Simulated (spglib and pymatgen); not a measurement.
## YbTlS2 structure problem

```cif
data_S6Tl3Yb3
_chemical_formula_sum 'Yb3 Tl3 S6'
_space_group_name_H-M_alt 'R-3m :H'
_space_group_IT_number 166
_space_group_name_Hall '-R 3 2"'
_cell_length_a 4.09169
_cell_length_b 4.09169
_cell_length_c 20.25788
_cell_angle_alpha 90.000
_cell_angle_beta 90.000
_cell_angle_gamma 120.000
loop_
_atom_site_label
_atom_site_type_symbol
_atom_site_symmetry_multiplicity
_atom_site_Wyckoff_symbol
_atom_site_fract_x
_atom_site_fract_y
_atom_site_fract_z
_atom_site_occupancy
Yb1 Yb 3 a 0.00000 0.00000 0.00000 1
Tl1 Tl 3 b 0.00000 0.00000 0.50000 1
S1 S 6 c 0.00000 0.00000 0.25771 1
```

### Question
Compute the powder pattern for Cu Kα radiation (λ = 1.54184 Å).

### Answer
Simulated powder pattern, Cu Kα, λ = 1.54184 Å (kinematic, ideal powder, no thermal factors, no anomalous dispersion; the 30 strongest lines at most, above 1 %, up to 2θ = 90°):

```json
[
 {"2θ (°)": "26.40", "d (Å)": "3.376", "I/Imax (%)": "24", "hkl": "(0006)"},
 {"2θ (°)": "26.65", "d (Å)": "3.345", "I/Imax (%)": "69", "hkl": "(0 1 -1 2)"},
 {"2θ (°)": "30.80", "d (Å)": "2.903", "I/Imax (%)": "100", "hkl": "(1 0 -1 4)"},
 {"2θ (°)": "43.95", "d (Å)": "2.060", "I/Imax (%)": "37", "hkl": "(0 1 -1 8)"},
 {"2θ (°)": "44.27", "d (Å)": "2.046", "I/Imax (%)": "37", "hkl": "(1 1 -2 0)"},
 {"2θ (°)": "52.00", "d (Å)": "1.759", "I/Imax (%)": "13", "hkl": "(1 0 -1 10)"},
 {"2θ (°)": "52.28", "d (Å)": "1.750", "I/Imax (%)": "24", "hkl": "(1 1 -2 6)"},
 {"2θ (°)": "52.43", "d (Å)": "1.745", "I/Imax (%)": "12", "hkl": "(2 0 -2 2)"},
 {"2θ (°)": "54.34", "d (Å)": "1.688", "I/Imax (%)": "6.5", "hkl": "(0 0 0 12)"},
 {"2θ (°)": "54.90", "d (Å)": "1.672", "I/Imax (%)": "20", "hkl": "(0 2 -2 4)"},
 {"2θ (°)": "64.15", "d (Å)": "1.452", "I/Imax (%)": "12", "hkl": "(2 0 -2 8)"},
 {"2θ (°)": "70.27", "d (Å)": "1.340", "I/Imax (%)": "5.5", "hkl": "(0 1 -1 14)"},
 {"2θ (°)": "70.63", "d (Å)": "1.334", "I/Imax (%)": "5.2", "hkl": "(0 2 -2 10)"},
 {"2θ (°)": "70.99", "d (Å)": "1.328", "I/Imax (%)": "9.8", "hkl": "(1 2 -3 2)"},
 {"2θ (°)": "72.61", "d (Å)": "1.302", "I/Imax (%)": "17", "hkl": "(1 1 -2 12)"},
 {"2θ (°)": "73.08", "d (Å)": "1.295", "I/Imax (%)": "17", "hkl": "(2 1 -3 4)"},
 {"2θ (°)": "80.57", "d (Å)": "1.192", "I/Imax (%)": "6.1", "hkl": "(1 0 -1 16)"},
 {"2θ (°)": "81.26", "d (Å)": "1.184", "I/Imax (%)": "13", "hkl": "(1 2 -3 8)"},
 {"2θ (°)": "81.49", "d (Å)": "1.181", "I/Imax (%)": "6.5", "hkl": "(3 0 -3 0)"},
 {"2θ (°)": "86.47", "d (Å)": "1.125", "I/Imax (%)": "1.1", "hkl": "(0 0 0 18)"},
 {"2θ (°)": "86.92", "d (Å)": "1.121", "I/Imax (%)": "3.2", "hkl": "(2 0 -2 14)"},
 {"2θ (°)": "87.27", "d (Å)": "1.117", "I/Imax (%)": "6.2", "hkl": "(2 1 -3 10)"},
 {"2θ (°)": "87.49", "d (Å)": "1.115", "I/Imax (%)": "6.0", "hkl": "(3 0 -3 6)+(0 3 -3 6)"}
]
```

Structure: Materials Project mp-16472, relaxed with DFT. Worked out with spglib and pymatgen to 0.01 Å.
